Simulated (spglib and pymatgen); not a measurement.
# NaTbSe2 structure problem

NaTbSe2: trigonal, a = 4.1351 Å, b = 4.1351 Å, c = 20.7787 Å, α = 90.00°, β = 90.00°, γ = 120.00°.

**Question.** Give the spacings of the planes (321) and (3 -2 0) and the angle between them.

**Answer.** d(321) = 0.821 Å, d(3 -2 0) = 1.354 Å, angle between normals 64.3°; both lie in the zone [2 3 -12].

**Question.** Compute d for (3 0 -2) and (1 1 -2) and their interplanar angle.

**Answer.** d(3 0 -2) = 1.186 Å, d(1 1 -2) = 2.028 Å, angle between normals 30.0°; both lie in the zone [243].

**Question.** Compute d for (013) and (-1 3 -1) and their interplanar angle.

**Answer.** d(013) = 3.181 Å, d(-1 3 -1) = 1.351 Å, angle between normals 36.1°; both lie in the zone [-10 -3 1].

Coordinates from mp-999127 of the Materials Project (computed, not measured). (spglib and pymatgen; tolerance 0.01 Å.)
